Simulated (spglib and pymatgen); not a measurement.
Total pair distribution g(r) of the ideal crystal, all pairs weighted alike, broadened by a Gaussian of σ = 0.08 Å:

| r (Å) | g(r) |
|---|---|
| 2.8 | 0.00 |
| 2.9 | 0.01 |
| 3.0 | 0.32 |
| 3.1 | 3.44 |
| 3.2 | 7.84 |
| 3.3 | 3.75 |
| 3.4 | 0.38 |
| 3.5 | 0.21 |
| 3.6 | 2.04 |
| 3.7 | 4.41 |
| 3.8 | 2.00 |
| 3.9 | 0.19 |
| 4.0 | 0.00 |
| 4.1 | 0.00 |
| 4.2 | 0.00 |
| 4.3 | 0.00 |
| 4.4 | 0.00 |
| 4.5 | 0.00 |
| 4.6 | 0.00 |
| 4.7 | 0.00 |
| 4.8 | 0.00 |
| 4.9 | 0.00 |
| 5.0 | 0.06 |
| 5.1 | 1.08 |
| 5.2 | 4.02 |
| 5.3 | 3.15 |
| 5.4 | 0.52 |
| 5.5 | 0.02 |
| 5.6 | 0.00 |
| 5.7 | 0.00 |
| 5.8 | 0.00 |
| 5.9 | 0.08 |
| 6.0 | 1.43 |

Q: To which candidate does the pair distribution belong?
A) PrZn5, P6/mmm (No. 191), a = b = 5.3566 Å, c = 4.2119 Å, α = β = 90.00°, γ = 120.00°
B) Pr3Zn11, Immm (No. 71), a = 4.5156 Å, b = 9.0089 Å, c = 13.3658 Å, α = β = γ = 90.00°
C) PrZn, Pm-3m (No. 221), a = b = c = 3.7029 Å, α = β = γ = 90.00°
D) PrZn3, Pnma (No. 62), a = 6.7420 Å, b = 4.5278 Å, c = 10.2698 Å, α = β = γ = 90.00°

A: C, PrZn, Pm-3m (No. 221), a = b = c = 3.7029 Å, α = β = γ = 90.00°

Other candidates: Pr3Zn11, DFT-relaxed, Materials Project mp-1104934; PrZn3, DFT-relaxed, Materials Project mp-1188870; PrZn5, DFT-relaxed, Materials Project mp-12602.

Structure: Materials Project mp-460, relaxed with DFT. Worked out with spglib and pymatgen to 0.01 Å.
